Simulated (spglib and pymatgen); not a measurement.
Total pair distribution g(r) of the ideal crystal, all pairs weighted alike, broadened by a Gaussian of σ = 0.08 Å:

(r (Å), g(r)): (1.6, 0.00); (1.7, 0.08); (1.8, 0.60); (1.9, 1.07); (2.0, 1.35); (2.1, 1.58); (2.2, 1.41); (2.3, 1.92); (2.4, 0.90); (2.5, 0.94); (2.6, 1.35); (2.7, 0.57); (2.8, 0.26); (2.9, 1.03); (3.0, 1.87); (3.1, 1.54); (3.2, 0.45); (3.3, 0.07); (3.4, 0.41); (3.5, 1.09); (3.6, 1.37); (3.7, 1.51); (3.8, 1.19); (3.9, 0.86); (4.0, 0.73); (4.1, 0.87); (4.2, 0.96); (4.3, 0.92); (4.4, 1.16); (4.5, 1.71); (4.6, 1.57); (4.7, 1.07); (4.8, 1.09); (4.9, 0.93); (5.0, 0.81); (5.1, 0.70); (5.2, 0.44); (5.3, 0.28); (5.4, 0.32); (5.5, 0.70); (5.6, 1.12); (5.7, 1.23); (5.8, 1.15); (5.9, 1.02); (6.0, 0.76)

### Question
Pick the candidate that matches the pair distribution.
A. KSb4F13, I-4 (No. 82), a = b = 9.4225 Å, c = 6.3383 Å, α = β = γ = 90.00°
B. SbCl3F2, I-4 (No. 82), a = b = 13.0483 Å, c = 7.1060 Å, α = β = γ = 90.00°
C. SbCl4F, I-4 (No. 82), a = b = 13.0819 Å, c = 7.9626 Å, α = β = γ = 90.00°
D. CsSb2F7, C2/c (No. 15), a = 19.3019 Å, b = 6.7814 Å, c = 5.4538 Å, α = γ = 90.00°, β = 90.31°

### Answer
B, SbCl3F2, I-4 (No. 82), a = b = 13.0483 Å, c = 7.1060 Å, α = β = γ = 90.00°

Other candidates: SbCl4F, DFT-relaxed, Materials Project mp-23412; CsSb2F7, DFT-relaxed, Materials Project mp-556583; KSb4F13, DFT-relaxed, Materials Project mp-27211.

Coordinates from mp-29391 of the Materials Project (computed, not measured). (spglib and pymatgen; tolerance 0.01 Å.)
